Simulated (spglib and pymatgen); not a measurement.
```cif
data_Al2F10Mn2
_chemical_formula_sum 'Mn2 Al2 F10'
_space_group_name_H-M_alt 'Immm'
_space_group_IT_number 71
_space_group_name_Hall '-I 2 2'
_cell_length_a 3.58200
_cell_length_b 6.24773
_cell_length_c 7.57694
_cell_angle_alpha 90.000
_cell_angle_beta 90.000
_cell_angle_gamma 90.000
loop_
_space_group_symop_operation_xyz
  'x, y, z'
  '-x, -y, -z'
  '-x, -y, z'
  'x, y, -z'
  'x, -y, -z'
  '-x, y, z'
  '-x, y, -z'
  'x, -y, z'
  'x+1/2, y+1/2, z+1/2'
  '-x+1/2, -y+1/2, -z+1/2'
  '-x+1/2, -y+1/2, z+1/2'
  'x+1/2, y+1/2, -z+1/2'
  'x+1/2, -y+1/2, -z+1/2'
  '-x+1/2, y+1/2, z+1/2'
  '-x+1/2, y+1/2, -z+1/2'
  'x+1/2, -y+1/2, z+1/2'
loop_
_atom_site_label
_atom_site_type_symbol
_atom_site_symmetry_multiplicity
_atom_site_Wyckoff_symbol
_atom_site_fract_x
_atom_site_fract_y
_atom_site_fract_z
_atom_site_occupancy
Mn1 Mn 2 a 0.00000 0.00000 0.00000 1
Al1 Al 2 c 0.00000 0.00000 0.50000 1
F1 F 4 h 0.50000 0.20862 0.00000 1
F2 F 4 i 0.00000 0.00000 0.26540 1
F3 F 2 d 0.00000 0.50000 0.00000 1
```

Decompose the zone-centre vibrations into irreducible representations and say which are IR or Raman active.

Point group mmm, 7 atoms in the primitive cell, 21 modes. Γ = 2Ag + B1g + B2g + 2B3g + 5B1u + 5B2u + 5B3u. Acoustic: B1u + B2u + B3u. IR active: 4B1u + 4B2u + 4B3u. Raman active: 2Ag + B1g + B2g + 2B3g. Silent: none. (Labels as in phonopy's character tables, standard setting.)

State what symmetry allows for the dielectric, piezoelectric and elastic tensors.


```
Property                                                                                Value
------------------------  -------------------------------------------------------------------
Point group                                                                               mmm
Centre of inversion                                                                       yes
Chiral (Sohncke) group                                                                     no
Spontaneous polarisation                                                            forbidden
Dielectric tensor                                       3 independent; non-zero ε11, ε22, ε33
Piezoelectric tensor                                                                 all zero
Elastic tensor            9 independent; non-zero C11, C12, C13, C22, C23, C33, C44, C55, C66
```

(Cartesian frame: a along x, b in the xy plane; Voigt indices.)

Structure: Materials Project mp-1251981, relaxed with DFT. (spglib and pymatgen; tolerance 0.01 Å.)
